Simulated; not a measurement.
Input:
A basis named .json is the Basis Set Exchange file of that set.

Input for the program:
```yaml
crystal:
  periodic: [false, false, false]
  atoms:
    - {symbol: Pb, position_ang: [0.01867915, -0.00786748, 0.25330356]}
    - {symbol: F, position_ang: [0.74587560, 1.44027966, -1.17159474]}
    - {symbol: F, position_ang: [-0.91606341, -1.36859816, -1.13628212]}
basis:
  gaussian:
    orbitals: def2-TZVPPD.json
total_charge: -1
magnetization: {spin_polarized: true, initial_magnetization: 1}
correlation: {method: ccsd_t, electrons: outside_noble_gas}
```

Predict the final energy.

-391.52310 Eh (CCSD(T)/def2-TZVPPD). The basis has 136 functions.
